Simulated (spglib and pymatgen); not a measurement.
# Cs2NaRuF6 structure problem

An unreduced description of a crystal follows.

```yaml
crystal:
  lattice:
    - [5.03939, -4.54595, -5.76579]
    - [-2.81579, -1.33806, 5.47116]
    - [-3.95531, -4.88398, 0.39370]
  atoms:
    - { symbol: Cs, position: [0.35695, 0.62980, 0.69973] }
    - { symbol: Cs, position: [0.85695, 0.62980, 0.69973] }
    - { symbol: F, position: [0.33659, 0.08908, 0.19973] }
    - { symbol: F, position: [0.87731, 0.17052, 0.19973] }
    - { symbol: F, position: [0.33659, 0.62980, 0.19973] }
    - { symbol: F, position: [0.87731, 0.62980, 0.19973] }
    - { symbol: F, position: [0.33659, 0.08908, 0.74045] }
    - { symbol: F, position: [0.87731, 0.17052, 0.65901] }
    - { symbol: Na, position: [0.60695, 0.62980, 0.19973] }
    - { symbol: Ru, position: [0.10695, 0.62980, 0.19973] }
```

Question: What is the symmetry of this crystal? Give space group, standard cell and sites.

Answer: Cubic, point group m-3m, Pearson symbol cF40; the primitive cell holds 10 atoms. Sites, in one of the equivalent choices of origin:

Space group Fm-3m (No. 225); a = b = c = 8.9054 Å, α = β = γ = 90.00°

| atom | site | symmetry | x | y | z |
|---|---|---|---|---|---|
| Cs | 8c | -43m | 0.2500 | 0.2500 | 0.2500 |
| Na | 4b | m-3m | 0.5000 | 0.5000 | 0.5000 |
| Ru | 4a | m-3m | 0.0000 | 0.0000 | 0.0000 |
| F | 24e | 4m.m | 0.0000 | 0.0000 | 0.2296 |

Structure: Materials Project mp-1112013, relaxed with DFT. By spglib and pymatgen, symprec 0.01 Å.
